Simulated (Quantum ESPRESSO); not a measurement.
**Habitual settings against a tight run: LiTaF₆ (P1, 8 atoms in the cell)**

Self-consistent single point.

```yaml
crystal:
  lattice:
    - [2.58467, 1.49226, 4.52600]
    - [-2.58467, 1.49226, 4.52600]
    - [0.00000, -2.98452, 4.52600]
  atoms:
    - { symbol: Li, position: [0.49685, 0.50592, 0.49671] }
    - { symbol: Ta, position: [0.01246, 0.98693, 0.99007] }
    - { symbol: F, position: [0.64128, 0.24983, 0.86501] }
    - { symbol: F, position: [0.35077, 0.75689, 0.14200] }
    - { symbol: F, position: [0.87431, 0.64851, 0.24084] }
    - { symbol: F, position: [0.14299, 0.35644, 0.75863] }
    - { symbol: F, position: [0.23341, 0.86059, 0.66060] }
    - { symbol: F, position: [0.74793, 0.13489, 0.34614] }
```

Method of the run: PBEsol, SSSP 1.1.2 efficiency (PBE) pseudopotentials (plane waves; Quantum ESPRESSO).

Base settings: ecutwfc = 40 Ry; ecutrho = 320 Ry; occupations = smearing; smearing = fermi-dirac; degauss = 0.00147 Ry; input_dft = pbesol; potentials = {Li: li_pbe_v1.4.uspp.F.UPF, Ta: Ta_pbe_v1.uspp.F.UPF, F: f_pbe_v1.4.uspp.F.UPF}; K_POINTS = automatic 4 4 4 0 0 0; conv_thr = 1e-11 Ry; mixing_beta = 0.7.

Tight run (finer mesh or higher cutoff; not a proven limit): ecutwfc: 40 Ry → 56 Ry; ecutrho: 320 Ry → 448 Ry; conv_thr: 1e-11 Ry → 7.3e-11 Ry; K_POINTS: automatic 4 4 4 0 0 0 → automatic 6 6 6 0 0 0. It gave top of the valence band (on the code's own zero) 0.66 eV; gap on the k-point mesh 5.99 eV; pressure 3.11 GPa; largest force (vector length) 5.235 eV/Å.

Quick runs, as changes from the base:
- A: the base itself
- B: ecutwfc: 40 Ry → 24 Ry; ecutrho: 320 Ry → 192 Ry; K_POINTS: automatic 4 4 4 0 0 0 → automatic 1 1 1 1 1 1
- C: ecutwfc: 40 Ry → 32 Ry; ecutrho: 320 Ry → 256 Ry; input_dft: pbesol → default; conv_thr: 1e-11 Ry → 7.3e-05 Ry; pseudopotentials: {Li: li_pbe_v1.4.uspp.F.UPF, Ta: Ta_pbe_v1.uspp.F.UPF, F: f_pbe_v1.4.uspp.F.UPF} → {Li: li_lda_v1.4.uspp.F.UPF, Ta: ta_lda_v1.uspp.F.UPF, F: f_lda_v1.4.uspp.F.UPF}; K_POINTS: automatic 4 4 4 0 0 0 → automatic 2 2 2 1 1 1 [LDA (PZ)]
- D: ecutwfc: 40 Ry → 32 Ry; ecutrho: 320 Ry → 256 Ry; K_POINTS: automatic 4 4 4 0 0 0 → automatic 6 6 6 1 1 1

Dashes: gap of B, left out as unsure on this mesh or at this smearing; time of B, C, under 30 s; energy of C, another energy zero; pressure of C, not trusted under this conv_thr with d or f elements.

Gaps are read on each run's own mesh, which may miss the band edges.

† marks runs with another functional, U, potentials or spin treatment: their distance from the tight run is not a convergence error alone.

The count of work is k-points × plane waves × bands × iterations; it is no time. Core times come from one kind of shared machine and are given to one figure; runs under 30 s give none.

The starting cell comes from a database of computed structures (which also holds hypothetical and non-ambient phases and stackings), without a prior relaxation at this level. Its atoms were displaced at random from the sites of space group no. 148. Spin-orbit coupling is off. In the base run, forces exceed 1 eV/Å.

```tsv
run	energy less tight (meV/atom)	pressure less tight (GPa)	largest miss in a force vector (eV/Å)	gap on the mesh less tight (eV)	count of work / tight	core time / tight (rough)
A	8.3	-0.76	0.005	0.001	0.21	0.3
B	1083.4	-63.27	0.283	–	0.0025	–
C†	–	–	0.388	0.021	0.0077	–
D	100.4	-8.21	0.025	0.020	0.42	0.4
```

Among the runs at the tight run's level, the energy misses run from 8.3 to 1083.4 meV/atom.

Left out of this page: 2 runs of the series outside the window shown, repeating another row's setting, or not comparable.
